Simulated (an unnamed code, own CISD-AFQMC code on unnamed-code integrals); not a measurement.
CH4Si, SMILES `C[SiH]` (lower singlet) (charge 0, multiplicity 1). This singlet lies 1.01 eV below the relaxed triplet at the level composite: frozen-core CCSD(T) with HF/cc-pVQZ and the correlation energy extrapolated as X^-3 from cc-pVTZ and cc-pVQZ, plus CCSDT(Q) minus CCSD(T) in cc-pVDZ // PBE0-D3(BJ)/def2-TZVP (unnamed code).

Z-matrix (Å, degrees):
```
C
H 1 1.0904
H 1 1.0976 2 109.03
H 1 1.0978 2 108.99 3 114.64
Si 1 1.8925 2 113.79 4 122.57
H 5 1.5307 1 94.20 2 179.88
```
Charge 0, spin multiplicity 1.

Frozen-core energies in cc-pVDZ from the unnamed code at a geometry from PBE0-D3(BJ)/def2-TZVP; the HF reference has <S^2> = 0.00 (restricted, and unstable towards unrestricted orbitals) and the T1 diagnostic is 0.012.

| level | energy (Ha) | difference from CCSDTQ (mHa) |
|---|---|---|
| HF | -329.06601 | 280.56 |
| MP2 | -329.29846 | 48.12 |
| CCSD | -329.33807 | 8.50 |
| CCSD(T) | -329.34527 | 1.30 |
| CCSDT | -329.34616 | 0.41 |
| CCSDT(Q) | -329.34657 | 0.01 |
| phaseless AFQMC, CISD trial (own CISD-AFQMC code on the unnamed code integrals; ±0.25 mHa) | -329.34672 | -0.15 |
| CCSDTQ | -329.34657 | 0.00 |
